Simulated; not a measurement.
Reaction (SMILES): FC(F)(F)CCl → [CH2]C(F)(F)F + Cl atom (the C-Cl bond at the site shown breaks; other sites are not compared here)
Geometries: B3LYP-D3(BJ)/def2-TZVP minima from the program, one conformer each, not searched for the lowest.

Wanted: bond dissociation energy (electronic energy difference), in kcal/mol. Valence correlation only, unless marked. UHF or UKS for open shells. Spin-orbit coupling is left out. Non-relativistic. Basis-set limits of correlation are two-point, X^-3; Hartree-Fock from the larger set. [CCSD(T)-MP2]/basis is that difference in the basis named.

```json
[
 {"level": "HF/STO-3G", "program": "unnamed code", "bond dissociation energy (kcal/mol)": "59.5"},
 {"level": "PBE/def2-TZVPD", "program": "unnamed code", "bond dissociation energy (kcal/mol)": "86.0"},
 {"level": "revPBE-D4/def2-TZVPD", "program": "unnamed code + dftd4", "bond dissociation energy (kcal/mol)": "84.2"},
 {"level": "B3LYP-D3(BJ)/def2-TZVPD", "program": "unnamed code + dftd3", "bond dissociation energy (kcal/mol)": "81.3"}
]
```

Q: Predict the RI-MP2/CBS(cc-pV(T+d)Z,cc-pV(Q+d)Z)+[CCSD(T)-MP2]/cc-pV(T+d)Z result.

A: 86.7 kcal/mol, so B3LYP-D3(BJ)/def2-TZVPD differs from it by -5.4 kcal/mol.
